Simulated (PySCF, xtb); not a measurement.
C₂H₁₁FSi₃, SMILES F[C@@H]([SiH3])[SiH2]C[SiH3]. The values are those of a single conformer.

Harmonic wavenumbers (cm⁻¹) from GFN2-xTB (xtb) at its own minimum, in rising order: 36, 39, 79, 108, 113, 150, 205, 249, 280, 437, 490, 493, 517, 536, 550, 660, 695, 700, 712, 765, 771, 780, 782, 791, 792, 803, 824, 832, 974, 1014, 1074, 1133, 1260, 1453, 2227, 2237, 2247, 2258, 2265, 2268, 2281, 2283, 2895, 2972, 2981.

Question: What does PySCF 2.14.0 with PBE-D3(BJ)/def2-SVP give at its own minimum? (Estimate from the structure and the level; the computed values follow.)

Answer: 34, 48, 78, 121, 136, 152, 212, 226, 270, 436, 486, 513, 546, 575, 605, 691, 743, 750, 791, 803, 813, 879, 891, 904, 908, 912, 914, 917, 986, 994, 1031, 1037, 1235, 1328, 2156, 2158, 2163, 2168, 2169, 2173, 2178, 2185, 2946, 2982, 3047. Paired by order, the mean absolute difference is 54 cm⁻¹ and the zero-point energies are 68.6 and 69.0 kcal/mol.
